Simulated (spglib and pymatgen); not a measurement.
A powder of Sr14(SnAs4)3 is trigonal.

Simulated powder pattern, Cu Kα1, λ = 1.54056 Å (kinematic, ideal powder, no thermal factors, no anomalous dispersion; the 18 strongest lines at most, above 1 %, up to 2θ = 90°):

```json
[
 {"2θ (°)": "21.85", "I/Imax (%)": "10"},
 {"2θ (°)": "25.76", "I/Imax (%)": "12"},
 {"2θ (°)": "27.15", "I/Imax (%)": "11"},
 {"2θ (°)": "29.18", "I/Imax (%)": "74"},
 {"2θ (°)": "30.07", "I/Imax (%)": "13"},
 {"2θ (°)": "30.12", "I/Imax (%)": "100"},
 {"2θ (°)": "33.08", "I/Imax (%)": "24"},
 {"2θ (°)": "33.74", "I/Imax (%)": "39"},
 {"2θ (°)": "35.11", "I/Imax (%)": "16"},
 {"2θ (°)": "35.91", "I/Imax (%)": "34"},
 {"2θ (°)": "36.17", "I/Imax (%)": "50"},
 {"2θ (°)": "41.50", "I/Imax (%)": "14"},
 {"2θ (°)": "43.34", "I/Imax (%)": "11"},
 {"2θ (°)": "45.59", "I/Imax (%)": "12"},
 {"2θ (°)": "47.13", "I/Imax (%)": "11"},
 {"2θ (°)": "48.22", "I/Imax (%)": "13"},
 {"2θ (°)": "50.06", "I/Imax (%)": "14"},
 {"2θ (°)": "59.93", "I/Imax (%)": "18"}
]
```

Q: Index the lines and give the lattice centring and cell parameters.

A: Centring R, a = b = 13.128 Å, c = 17.410 Å, α = β = 90.00°, γ = 120.00°. Lines: 21.85° (1 0 -1 4), 25.76° (0 2 -2 4), 27.15° (2 2 -4 0), 29.18° (3 -1 -2 4)+(2 1 -3 4), 30.07° (2 0 -2 5), 30.12° (4 -1 -3 2)+(3 1 -4 2), 33.08° (3 -2 -1 5)+(1 2 -3 5), 33.74° (2 -1 -1 6)+(1 1 -2 6), 35.11° (1 3 -4 4)+(4 -3 -1 4), 35.91° (5 -3 -2 2)+(2 3 -5 2), 36.17° (4 1 -5 0)+(1 4 -5 0), 41.50° (4 -2 -2 6)+(2 2 -4 6), 43.34° (6 -2 -4 2)+(4 2 -6 2), 45.59° (1 5 -6 2)+(6 -5 -1 2), 47.13° (2 4 -6 4)+(6 -4 -2 4), 48.22° (1 4 -5 6)+(5 -4 -1 6), 50.06° (5 2 -7 0)+(2 5 -7 0), 59.93° (5 2 -7 6)+(7 -2 -5 6). The structure behind the pattern has space group R3, hexagonal axes (No. 146); the lines alone need not fix it.

Structure: Materials Project mp-1192393, relaxed with DFT. By spglib and pymatgen, symprec 0.01 Å.
